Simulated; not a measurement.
**A defect in a wire: zigzag graphene nanoribbon (N = 2, H edges), Si in place of one C**

Wanted: the relaxed defect and the transmission past it, beside the channels of the perfect wire.

Program: an electronic-structure code. Level of theory: DFT PBE, plane waves, PAW; relaxation of a wire's period, in the first sound run; inputs show where later runs differ. Results are calculated unless marked as measured.

Report form: the programs' logs are mostly left out.

### Step 1. The starting structure

The cell holds 6 atoms: 2 H and 4 C. Cell: a = 11.980 Å, b = 7.000 Å, c = 2.460 Å, α = 90.0°, β = 90.0°, γ = 90.0°. Vacuum lies along a and b. The structure's axis is c.

Coordinates:

```cif
data_structure
_symmetry_space_group_name_H-M 'P 1'
_symmetry_Int_Tables_number 1
_cell_length_a 11.9800
_cell_length_b 7.0000
_cell_length_c 2.4595
_cell_angle_alpha 90.000
_cell_angle_beta 90.000
_cell_angle_gamma 90.000
_cell_volume 206.25
loop_
_atom_site_label
_atom_site_type_symbol
_atom_site_fract_x
_atom_site_fract_y
_atom_site_fract_z
_atom_site_occupancy
H1 H 0.29215 0.50000 0.00000 1
C2 C 0.38147 0.50000 0.00000 1
C3 C 0.61853 0.50000 0.00000 1
H4 H 0.70785 0.50000 0.00000 1
C5 C 0.44073 0.50000 0.50000 1
C6 C 0.55927 0.50000 0.50000 1
```

### Step 2. The relaxed wire

Band widths follow the bond lengths, so the wire is relaxed first. The atoms and the third cell vector are free; the box across stays fixed as vacuum. Moments are seeded so that a magnetic state can form if it lies lower. A Fermi-Dirac smearing is set since the result may be a metal. The pressure printed is a third of the stress's trace over the whole box, vacuum included; only the stress along the axis is relaxed.

input.yaml

```yaml
crystal:
  lattice:
    - [11.98, 0.0, 0.0]
    - [0.0, 7.0, 0.0]
    - [0.0, 0.0, 2.4595121467]
  atoms:
    - { symbol: H, position: [0.292153589, 0.5, 0.0] }
    - { symbol: C, position: [0.381469115, 0.5, 0.0], spin: 0.5 }
    - { symbol: C, position: [0.618530885, 0.5, 0.0], spin: -0.5 }
    - { symbol: H, position: [0.707846411, 0.5, 0.0] }
    - { symbol: C, position: [0.440734558, 0.5, 0.5] }
    - { symbol: C, position: [0.559265442, 0.5, 0.5] }
magnetization:
  spin_polarized: true
kpoints:
  mp_grid: { grid: [1, 1, 33] }
scf:
  occupations: { method: fermi_dirac, width: 0.05 }
hamiltonian:
  xc: pbe
relax:
  cell: { fix: [a, b, alpha, beta, gamma] }
  max_steps: 60
```

Started as:

```sh
$ dft run input.yaml --threads 4 --pin off --max-ram 16384MiB --backend cpu --events-out ev --progress --plain --runs-dir out
```

The job ended after 51 s (4 threads of Arm Neoverse N1, shared host; peak memory 0.48 GiB; 3.1 min of CPU time).

The steps of the relaxation:

```
step  energy less that of the first step (eV)  largest force component (eV/Å)  pressure (GPa)  volume (Å³)
   1                                   0.0000                          2.1641            0.22       206.25
   2                                  -0.0562                          1.0855            0.05       206.59
   3                                  -0.0724                          0.0585            0.11       206.33
   4                                  -0.0724                          0.0056            0.00       206.59
   5                                  -0.0724                          0.0017            0.02       206.53
  6*                                  -0.0726                          0.0016            0.02       206.53
```

Relaxation steps marked * repeat the geometry before them on a plane-wave basis chosen anew for their cell, so energy and pressure can jump there.

Forces are held to the 4 operations that the run works with; a distortion that breaks them can't arise in this run.

```
cell as run  before  after  change
      c (Å)   2.460  2.463  +0.1 %
```

The atoms that moved most (Å, along periodic axes as changes of fractional coordinates times the final cell, across vacuum about the mean position):

```
atom      dx     dy     dz  length
  C6   0.021  0.000  0.000   0.021
  C5  -0.021  0.000  0.000   0.021
  C3  -0.013  0.000  0.000   0.013
  C2   0.013  0.000  0.000   0.013
  H1  -0.010  0.000  0.000   0.010
  H4   0.010  0.000  0.000   0.010
```

The relaxed structure:

```xyz
6
Lattice="11.9800 0.0000 0.0000 0.0000 7.0000 0.0000 0.0000 0.0000 2.4628" Properties=species:S:1:pos:R:3
H     3.4901    3.5000    0.0000
C     4.5828    3.5000    0.0000
C     7.3972    3.5000    0.0000
H     8.4899    3.5000    0.0000
C     5.2592    3.5000    1.2314
C     6.7208    3.5000    1.2314
```

Numbers from this step:

* energy at zero smearing: -1035.2180 eV
* absolute moment: 0.4079 μB
* cell length along the wire: 2.463 Å

The cell's length comes to 2.463 Å with an absolute moment of 0.41 μB a cell.

### Step 3. Bands of the perfect wire

This step: DFT PBE, plane waves, PAW; channels and complex bands of a perfect wire.

At the relaxed period the Bloch states of the perfect wire are found at each energy: those that move forward count the open channels, and those that decay describe how a disturbance dies away inside the wire itself. An energy step of 0.05 eV is too coarse for the program's thermal average, and saves time.

input.yaml

```yaml
crystal:
  lattice:
    - [11.98, 0.0, 0.0]
    - [0.0, 7.0, 0.0]
    - [0.0, 0.0, 2.4628266608]
  atoms:
    - { symbol: H, position: [0.291327004, 0.5, 0.0] }
    - { symbol: C, position: [0.382536655, 0.5, 0.0], spin: 0.11 }
    - { symbol: C, position: [0.617463339, 0.5, 0.0], spin: -0.11 }
    - { symbol: H, position: [0.708672991, 0.5, 0.0] }
    - { symbol: C, position: [0.439001745, 0.5, 0.5], spin: -0.07 }
    - { symbol: C, position: [0.560998266, 0.5, 0.5], spin: 0.07 }
magnetization:
  spin_polarized: true
kpoints:
  mp_grid: { grid: [1, 1, 33] }
scf:
  occupations: { method: fermi_dirac, width: 0.05 }
hamiltonian:
  xc: pbe
output:
  transmission:
    e_range: [-1.5, 1.5]
    de: 0.05
    kmesh: [1, 1]
    reduced_basis: true
    leads: [[0, 0]]
basis:
  ecutwfc: "340 eV"
```

Wall time 59 s (4 threads); peak memory 0.6 GiB; 3.2 min of CPU time.

This step gave:

```yaml
energy_at_zero_smearing: -1035.0458 eV
absolute_moment: 0.4061 μB
channels_at_the_energy_nearest_the_fermi_level_spin_up: 0
channels_at_the_energy_nearest_the_fermi_level_spin_down: 0
slowest_decay_in_the_lead_at_the_energy_nearest_the_fermi_level: 0.0427 Å⁻¹
```

Table of open channels of the lead by energy, zero at the Fermi level:

```
energy (eV)  spin up  spin down
      -1.50        1          1
      -1.35        1          1
      -1.20        1          1
      -1.05        1          1
      -0.95        1          1
      -0.80        1          1
      -0.65        1          1
      -0.50        1          1
      -0.35        2          2
      -0.20        0          0
      -0.05        0          0
       0.00        0          0
       0.05        0          0
       0.20        0          0
       0.35        2          2
       0.50        1          1
       0.65        1          1
       0.80        1          1
       0.95        1          1
       1.05        1          1
       1.20        1          1
       1.35        1          1
       1.50        1          1
```

Spin up; the slowest values at each energy, most degenerate partners merged, listed up to 1.5 1/Å. Im kz of the slowest decaying states against energy, zero at the Fermi level:

```
energy (eV)  decay 1 (Å⁻¹)  decay 2 (Å⁻¹)  decay 3 (Å⁻¹)  decay 4 (Å⁻¹)
     -1.400          0.125          0.415          0.465          0.807
     -1.200          0.125          0.424          0.470          0.809
     -1.000          0.118          0.433          0.474          0.810
     -0.800          0.104          0.441          0.477          0.811
     -0.600         0.0782          0.448          0.480          0.810
     -0.400          0.454          0.482          0.809          0.844
     -0.200         0.0207          0.460          0.484          0.807
      0.000         0.0427          0.465          0.485          0.805
      0.200        0.00961          0.469          0.486          0.801
      0.400         0.0335          0.473          0.487          0.798
      0.600         0.0881          0.476          0.487          0.793
      0.800          0.111          0.479          0.487          0.788
      1.000          0.123          0.480          0.486          0.757
      1.200          0.128          0.482          0.485          0.718
      1.400          0.128          0.482          0.483          0.677
```

Spin down; the slowest values at each energy, most degenerate partners merged, listed up to 1.5 1/Å. The Im kz of the slowest decaying states by energy, zero at the Fermi level:

```
energy (eV)  decay 1 (Å⁻¹)  decay 2 (Å⁻¹)  decay 3 (Å⁻¹)  decay 4 (Å⁻¹)
      -1.50          0.123          0.409          0.463          0.805
      -1.40          0.125          0.415          0.465          0.807
      -1.25          0.126          0.422          0.469          0.808
      -1.15          0.124          0.426          0.471          0.809
      -1.00          0.118          0.433          0.474          0.810
      -0.90          0.113          0.437          0.475          0.811
      -0.80          0.104          0.441          0.477          0.811
      -0.65         0.0865          0.446          0.479          0.810
      -0.55         0.0681          0.450          0.480          0.810
      -0.40          0.454          0.482          0.809          0.844
      -0.30          0.457          0.483          0.808          0.843
      -0.20         0.0207          0.460          0.484          0.807
      -0.05         0.0421          0.464          0.485          0.805
       0.00         0.0427          0.465          0.485          0.805
       0.05         0.0412          0.466          0.486          0.804
       0.20        0.00962          0.469          0.486          0.801
       0.30          0.471          0.487          0.800          0.833
       0.40         0.0335          0.473          0.487          0.798
       0.55         0.0795          0.475          0.487          0.794
       0.65         0.0952          0.477          0.487          0.792
       0.80          0.111          0.479          0.487          0.788
       0.90          0.118          0.480          0.486          0.775
       1.00          0.123          0.480          0.486          0.757
       1.15          0.128          0.481          0.485          0.728
       1.25          0.129          0.482          0.484          0.708
       1.40          0.128          0.482          0.483          0.677
       1.50          0.126          0.481          0.483          0.655
```

At the computed energy nearest the Fermi level there are 0 spin-up and 0 spin-down channels.

### Step 4. Relaxation of the scattering region

This step: DFT PBE, plane waves, PAW; relaxation of a junction in a wire, ends held.

System of this step: zigzag graphene nanoribbon (N = 2, H edges), Si in place of one C. The cell holds 54 atoms: 18 H, 35 C and 1 Si. Cell: a = 11.980 Å, b = 7.000 Å, c = 22.165 Å, α = 90.0°, β = 90.0°, γ = 90.0°. Regions: held atoms, 36 atoms (12 H and 24 C); free atoms, 18 atoms (6 H, 11 C and 1 Si). Vacuum lies along a and b. The structure's axis is c.

18 atoms at the defect are free to relax, while 36 stay where the perfect wire has them, so that the ends still repeat as a lead. The cutoff is set under the files' recommended one to save time.

input.yaml

```yaml
crystal:
  lattice:
    - [11.98, 0.0, 0.0]
    - [0.0, 7.0, 0.0]
    - [0.0, 0.0, 22.1654399468]
  atoms:
    - { symbol: H, position: [0.291327004, 0.5, 0.0] }
    - { symbol: C, position: [0.382536655, 0.5, 0.0], spin: 0.11 }
    - { symbol: C, position: [0.617463339, 0.5, 0.0], spin: -0.11 }
    - { symbol: H, position: [0.708672991, 0.5, 0.0] }
    - { symbol: C, position: [0.439001745, 0.5, 0.055555556], spin: -0.07 }
    - { symbol: C, position: [0.560998266, 0.5, 0.055555556], spin: 0.07 }
    - { symbol: H, position: [0.291327004, 0.5, 0.111111111] }
    - { symbol: C, position: [0.382536655, 0.5, 0.111111111], spin: 0.11 }
[... 42 atom lines left out ...]
    - { symbol: C, position: [0.617463339, 0.5, 0.888888889], spin: -0.11 }
    - { symbol: H, position: [0.708672991, 0.5, 0.888888889] }
    - { symbol: C, position: [0.439001745, 0.5, 0.944444444], spin: -0.07 }
    - { symbol: C, position: [0.560998266, 0.5, 0.944444444], spin: 0.07 }
magnetization:
  spin_polarized: true
kpoints:
  mp_grid: { grid: [1, 1, 1] }
scf:
  occupations: { method: fermi_dirac, width: 0.1 }
hamiltonian:
  xc: pbe
relax:
  constraints:
    - { sites: [0, 1, 2, 3, 4, 5, 6, 7, 8, 9, 10, 11, 12, 13, 14, 15, 16, 17, 36, 37, 38, 39, 40, 41, 42, 43, 44, 45, 46, 47, 48, 49, 50, 51, 52, 53] }
  f_tol: 0.07
  max_steps: 30
basis:
  ecutwfc: "340 eV"
```

It took 4.9 min on 4 threads; peak memory 1.6 GiB.

The steps of the relaxation:

```
step  energy less that of the first step (eV)  largest force component (eV/Å)
   1                                   0.0000                         12.6444
   2                                  -3.7952                          5.6904
   3                                  -5.0769                          1.1832
   4                                  -5.2399                          0.2848
   5                                  -5.3205                          0.2395
   6                                  -5.4012                          0.3098
   7                                  -5.4671                          0.1596
   8                                  -5.5166                          0.1037
   9                                  -5.5497                          0.1837
  10                                  -5.5614                          0.1015
  11                                  -5.5623                          0.0429
```

The atoms that moved most (Å):

```
atom      dx     dy      dz  length
 H28   0.105  1.398  -0.570   1.513
 C27   0.151  1.191  -0.348   1.250
 H34   0.144  1.022   0.544   1.167
 C33   0.181  0.897   0.308   0.966
 C24   0.028  0.633  -0.122   0.645
Si30   0.110  0.617  -0.003   0.627
 C29  -0.138  0.528  -0.004   0.546
 H22   0.005  0.412  -0.119   0.428
```

Numbers from this step:

- energy at zero smearing: -9697.2770 eV
- total moment: -0.05830 μB
- absolute moment: 4.059 μB

The largest force component on a free atom ends at 0.043 eV/Å, under the limit of 0.07. Si ends nearest to C at 1.73 Å, C at 1.73 Å and C at 1.81 Å. 4 atoms of the wire itself, hydrogen apart, moved by over 0.45 Å, up to 1.25 Å.

(Part 1 of 2 ends here.)

[Logs are printed without paths, hosts, clocks, repeated set-up lines and the standing remarks that a program may print on its own settings, such as how far it seeks lower states.]

[Hosts, paths, dates, database ids (printed as entryN), source tags and the programs' standing remarks are cut or masked in the printed files.]
